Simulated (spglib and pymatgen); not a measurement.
Film: PrFeSi2, Cmcm (No. 63), a = 4.1141 Å, b = 16.9519 Å, c = 4.0169 Å, α = β = γ = 90.00°.

Substrate: ZnO, P6₃mc (No. 186), a = b = 3.2373 Å, c = 5.2221 Å, α = β = 90.00°, γ = 120.00°; face (110).

### Question
Find a small coincidence cell for low-index faces of PrFeSi2 on ZnO (110), and its misfit.

### Answer
One answer among several that fit: lattice matching after Zur and McGill, cells up to 250 Å², about 3 % in length and 1 % in angle, strain as put on the film; geometry alone, chemistry at the interface ignored.

```tsv
film face	film meshes	substrate meshes	area (Å²)	side 1 (Å)	side 2 (Å)	angle (°)	strain 1 (%)	strain 2 (%)
(100)	none	–	–	–	–	–	–	–
(010)	13	7	205.0	12.37	16.64	84.7	-2.9	-1.8
(001)	none	–	–	–	–	–	–	–
(110)	none	–	–	–	–	–	–	–
```

ZnO: Structure: Materials Project mp-2133, relaxed with DFT.

Structure: Materials Project mp-3275, relaxed with DFT. (spglib and pymatgen; tolerance 0.01 Å.)
